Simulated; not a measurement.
Worked example: self-consistent single point of ZnS (P3m1, 4 atoms in the cell) in the unnamed code.

Level of theory: PBEsol, default PAW files made with PBE (plane waves; the unnamed code).

The change in words: lattice scaled by 0.98; basis.ecutrho_ratio: default → 8. Reference geometry:
```
CELL_PARAMETERS angstrom
      1.90045    -3.29168     0.00000
      1.90045     3.29168     0.00000
      0.00000     0.00000     6.22870
ATOMIC_POSITIONS crystal
  Zn 0.66667 0.33333 0.50803
  Zn 0.33333 0.66667 0.00000
  S  0.66667 0.33333 0.87500
  S  0.33333 0.66667 0.37500
```

Reference input (self-consistent single point, DFT, PBEsol, plane waves, default PAW files made with PBE): basis.ecutwfc = 420 eV; kpoints.mp_grid.grid = 8 8 4; hamiltonian.xc = pbesol; hamiltonian.pseudopotentials = {kind: paw} (the program's default PAW files); scf.occupations.method = fermi_dirac; scf.occupations.width = 0.02 eV. This run's input differs from it in these lines:

Input for the unnamed code:
```diff
@@ -2,5 +2,5 @@
   lattice:
-    - [1.90045000, -3.29167600, 0.00000000]
-    - [1.90045000, 3.29167600, 0.00000000]
-    - [0.00000000, 0.00000000, 6.22870000]
+    - [1.86244100, -3.22584200, 0.00000000]
+    - [1.86244100, 3.22584200, 0.00000000]
+    - [0.00000000, 0.00000000, 6.10412600]
   atoms:
@@ -12,2 +12,3 @@
   ecutwfc: 420.0 eV
+  ecutrho_ratio: 8
 kpoints:
```

The program printed (abridged):

```
SCF iter   1: F=—  HF=-8334.824115 eV  |F-HF|=—  |Δ(HF+E_count)|=         —  Δρ=5.61e-3  dr2=2.41e-2  ethr=1.77e-3  ⟨swp⟩=6.3  Hψ=3827  notcnv=0
all-band conjugate gradients solve this SCF's bands
preconditioner: auto → Resta (q_TF=auto, 2.423 Å⁻¹)
SCF iter   2: F=—  HF=-8334.817819 eV  |F-HF|=—  |Δ(HF+E_count)|=   6.30e-3  Δρ=2.06e-3  dr2=5.17e-3  ethr=6.70e-5  ⟨swp⟩=2.4  Hψ=1738  notcnv=0
   [... lines left out ...]
SCF iter   5: F=—  HF=-8334.816370 eV  |F-HF|=—  |Δ(HF+E_count)|=   4.02e-5  Δρ=8.31e-5  dr2=8.08e-6  ethr=2.76e-7  ⟨swp⟩=3.0  Hψ=1446  notcnv=0
SCF iter   6: F=—  HF=-8334.816374 eV  |F-HF|=—  |Δ(HF+E_count)|=   4.67e-6  Δρ=4.43e-5  dr2=1.08e-6  ethr=2.24e-8  ⟨swp⟩=2.0  Hψ=1400  notcnv=0
SCF iter   7: F=—  HF=-8334.816375 eV  |F-HF|=—  |Δ(HF+E_count)|=   7.39e-7  Δρ=3.24e-5  dr2=4.71e-7  ethr=3.01e-9  ⟨swp⟩=2.0  Hψ=1330  notcnv=0
SCF iter   8: F=-8334.816375 eV  HF=-8334.816375 eV  |F-HF|=5.14e-8  |Δ(HF+E_count)|=   2.19e-7  Δρ=7.24e-6  dr2=3.58e-8  ethr=2.78e-10  ⟨swp⟩=3.0  Hψ=3454  notcnv=0
SCF 1 converged in 8 iterations: F = -8334.816375 eV  dr2 = 3.58e-8
Free energy (F): -8334.816375 eV
Internal energy: -8334.816375 eV  (E = F + TS)
E sigma→0 (E₀):  -8334.816375 eV
Fermi energy:    7.892728 eV
--- Forces (eV/Å), atoms counted from 1 ---
  atom   1  Zn    -0.00000000     0.00000000    -0.44730162
  atom   2  Zn     0.00000000     0.00000000     0.12609252
  atom   3  S      0.00000000     0.00000000     0.25583013
  atom   4  S      0.00000000    -0.00000000     0.06539162
--- Stress (GPa, compression-positive) ---
        3.611134       0.000000       0.000000
       -0.000000       3.611134      -0.000000
        0.000000      -0.000000       5.263313
  P = ⅓ Tr σ = 4.1619 GPa (41.619 kbar)
  The stress holds the Pulay correction. Without it, at fixed plane waves, as pw.x and ABINIT print it: P = 4.0882 GPa
```

The run converged in 8 iterations. Against the reference run the free energy rises by 10.4 meV/atom, the pressure goes from -0.99 to 4.16 GPa, the largest force goes from 0.395 to 0.447 eV/Å and the gap on the mesh goes from 2.077 to 2.352 eV.

The starting cell has typed, rounded lattice constants, without a prior relaxation at this level. Its lattice was rescaled by up to half a per cent. One atom was moved a little off its site on purpose. For this run, on top of that: lattice scaled by 0.98. The unnamed code's pressure includes its estimate of the finite-basis (Pulay) stress.
